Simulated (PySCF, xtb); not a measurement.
Al2(mu-Cl)2(H)4 (Al2Cl2H4), SMILES [AlH2][Cl].[AlH2][Cl] (of the two monomers; the molecule is their bridged dimer), neutral, multiplicity 1.

GFN2-xTB (xtb) at its own geometry gives an orbital gap of 6.02 eV and a dipole moment of 0.00 D.

Geometry optimised at PBE0-D3(BJ)/def2-SVP. The isomer is the one that the SMILES or the coordinates give; other isomers of the formula were not compared.

Q: What does HF/def2-TZVP (PySCF) give? (An estimate is asked for; the answer gives what the named calculation found.)

A: gap 13.50 eV (levels -11.58 and 1.92 eV), dipole 0.00 D.
